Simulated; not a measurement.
H4Si2, SMILES `[SiH2]=[SiH2]` (excited triplet) (charge 0, multiplicity 3). This triplet is an excited state, 1.08 eV above the relaxed singlet at the level composite: frozen-core CCSD(T) with HF/cc-pVQZ and the correlation energy extrapolated as X^-3 from cc-pVTZ and cc-pVQZ, plus CCSDT(Q) minus CCSD(T) in cc-pVTZ // B3LYP-D3(BJ)/def2-TZVP.

Cartesian coordinates (Å):
SMILES: [SiH2]=[SiH2]
```xyz
6

Si     1.1823    -0.2233    -0.1395
Si    -1.1132    -0.4658     0.1049
H      1.9159    -0.4203     1.1361
H      1.6476     1.0398    -0.7767
H     -1.8131     0.6107     0.8596
H     -1.8060    -0.6767    -1.1912
```
Charge 0, spin multiplicity 3.

Frozen-core energies in cc-pVTZ from the program at a geometry from B3LYP-D3(BJ)/def2-TZVP; the HF reference has <S^2> = 2.02 and the T1 diagnostic is 0.018.

```tsv
level	energy (Ha)	difference from CCSDT(Q) (mHa)
HF	-580.13952	265.92
MP2	-580.35117	54.28
CCSD	-580.39479	10.66
CCSD(T)	-580.40348	1.97
CCSDT	-580.40509	0.36
CCSDT(Q)	-580.40545	0.00
```
